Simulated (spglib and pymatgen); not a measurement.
Total pair distribution g(r) of the ideal crystal, all pairs weighted alike, broadened by a Gaussian of σ = 0.08 Å:

(r (Å), g(r)): (1.3, 0.00); (1.4, 0.02); (1.5, 0.49); (1.6, 2.96); (1.7, 3.79); (1.8, 1.02); (1.9, 0.06); (2.0, 0.00); (2.1, 0.00); (2.2, 0.00); (2.3, 0.00); (2.4, 0.00); (2.5, 0.05); (2.6, 0.70); (2.7, 2.11); (2.8, 1.52); (2.9, 0.27); (3.0, 0.15); (3.1, 1.03); (3.2, 1.67); (3.3, 0.71); (3.4, 1.38); (3.5, 2.81); (3.6, 1.27); (3.7, 0.12); (3.8, 0.00); (3.9, 0.00); (4.0, 0.03); (4.1, 0.55); (4.2, 2.42); (4.3, 2.76); (4.4, 1.19); (4.5, 0.60); (4.6, 0.83); (4.7, 1.90); (4.8, 1.49); (4.9, 0.70); (5.0, 0.50); (5.1, 1.16); (5.2, 1.11); (5.3, 0.77); (5.4, 0.76); (5.5, 0.37); (5.6, 0.63); (5.7, 0.81); (5.8, 0.84); (5.9, 1.75); (6.0, 1.92)

Question: To which candidate does the pair distribution belong?
A. CsSeO4, I4₁/amd, origin choice 1 (No. 141), a = b = 5.9600 Å, c = 14.7731 Å, α = β = γ = 90.00°
B. Cs3VSe4, I-43m (No. 217), a = b = c = 8.6077 Å, α = β = γ = 90.00°
C. PbSeO3, P2₁/m (No. 11), a = 4.5439 Å, b = 5.5366 Å, c = 6.5904 Å, α = γ = 90.00°, β = 106.66°
D. Cs3(SeO4)2, C2/m (No. 12), a = 10.8730 Å, b = 6.3895 Å, c = 8.2086 Å, α = γ = 90.00°, β = 110.60°

Answer: A, CsSeO4, I4₁/amd, origin choice 1 (No. 141), a = b = 5.9600 Å, c = 14.7731 Å, α = β = γ = 90.00°

Other candidates: Cs3(SeO4)2, DFT-relaxed, Materials Project mp-1214772; PbSeO3, DFT-relaxed, Materials Project mp-20716; Cs3VSe4, DFT-relaxed, Materials Project mp-1120763.

Structure: Materials Project mp-1102197, relaxed with DFT. Worked out with spglib and pymatgen to 0.01 Å.
